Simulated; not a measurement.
Be (hcp), cell Be180, begun in the crystal structure [in the run: it stayed crystalline; mean temperature 296 K (target 300 K)]; MD at a mean temperature of 296 K and a mean pressure of 0.0 GPa, 4.4 ps sampled (in preparation the cell's angles were held), k-points: one point, (1/4, 1/4, 1/4), no spin polarisation or spin-orbit coupling.

Prepared at the same level. The single k-point off the zone centre breaks the cell's symmetry and adds a spurious shear stress. Nuclei are classical, so zero-point motion is missing. On the run's last frame a denser k-mesh moved the forces by 0.016 eV/Å rms, the static pressure by -0.01 GPa and the free energy by 3 meV/atom, which is about how far such values are converged. Warnings of the run: stress scf threshold loose, symmetry auto disabled.

Task: What first peak of g(r); density; volume per atom; coordination of Be (bonds up to Be-Be 2.74 Å) does PBE run with an electronic-structure code give?

Result: 
The first peak of g(r) is 2.24 Å, height 7.3 and the density is 1.86 g/cm³. The volume per atom is 8.0 Å³ and the coordination of Be (bonds up to Be-Be 2.74 Å) is 12.00 (12-fold 100 %).
